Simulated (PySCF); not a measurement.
Lowest empty level (eV) of eight silicon and germanium compounds: PBE beside PBE0, computed with PySCF for isolated molecules in the bases named; differences from unrounded values. The eight are the first of their class met in an unordered collection, after screening for sound electronic states; none was chosen by its value. Each molecule has one DFT geometry for both levels.

```
molecule                                     basis   PBE0    PBE  difference
---------------------------------------  ---------  -----  -----  ----------
C5H10Si, SMILES C=C[SiH2]/C=C/C          def2-TZVP  -0.54  -1.53       -0.99
C3H9FSi, SMILES CC[Si@H](C)F             def2-TZVP   0.76  -0.10       -0.86
C2H3ClO2Si, SMILES C1=CO[SiH](O1)Cl      def2-TZVP   0.14  -0.79       -0.93
SiCl2Br2, SMILES Cl[Si](Cl)(Br)Br        def2-TZVP  -1.33  -2.25       -0.92
CH₈GeOSi, SMILES O[CH2][GeH2][SiH3]      def2-TZVP   0.13  -0.66       -0.79
GeH7NOSi, SMILES [O]([GeH3])[SiH2]N      def2-TZVP   0.26  -0.61       -0.87
C3H9NSi, SMILES NC/C=C/[SiH3]            def2-TZVP  -0.44  -1.42       -0.98
C2H8O2Si2, SMILES [Si@@H]1(O)OC[SiH2]C1  def2-TZVP   0.34  -0.51       -0.85
```

PBE lies below PBE0 in 8 and above it in 0 of the eight; the mean signed difference is -0.90 and the largest -0.99 eV.
